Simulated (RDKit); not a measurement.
Input for RDKit: MMFF94 on C5H12 (SMILES CCC(C)C), a point of a torsion scan.

```python
from rdkit import Chem
from rdkit.Chem import AllChem, rdDetermineBonds

blocks = [
'''17

C     1.64607999    0.83734770    0.10733842
C     0.69055080    0.21205096    1.11777506
C    -0.60178342   -0.36686116    0.51839318
C    -1.21668124   -1.35977687    1.50437198
C    -0.36622717   -1.07945496   -0.81317224
H     2.47779826    1.30653119    0.62907504
H     2.05057408    0.08866879   -0.56688277
H     1.14170111    1.60141006   -0.48117111
H     0.42187543    0.95665147    1.87007048
H     1.22331910   -0.59231292    1.63286370
H    -1.30873908    0.45231730    0.34778659
H    -0.55946722   -2.21695002    1.63329400
H    -2.17864562   -1.71636502    1.14223214
H    -1.36924604   -0.89484005    2.47651726
H     0.39275846   -1.85111231   -0.70213652
H    -0.04888477   -0.38462499   -1.58552647
H    -1.28724948   -1.55407743   -1.14567430
''',
]
mol = None
for b in blocks:
    f = Chem.MolFromXYZBlock(b)
    rdDetermineBonds.DetermineBonds(f, charge=0)
    mol = f if mol is None else Chem.CombineMols(mol, f)
Chem.SanitizeMol(mol)
print(Chem.MolToSmiles(Chem.RemoveHs(mol)))
ff = AllChem.MMFFGetMoleculeForceField(mol, AllChem.MMFFGetMoleculeProperties(mol), nonBondedThresh=100.0, ignoreInterfragInteractions=False)
e = ff.CalcEnergy()
print(f'MMFF94 energy {e:.6f} kcal/mol')
```

The log:

```
CCC(C)C
MMFF94 energy 2.371479 kcal/mol
```

The run finished.

Cost: around 0.04 core-seconds (rough).
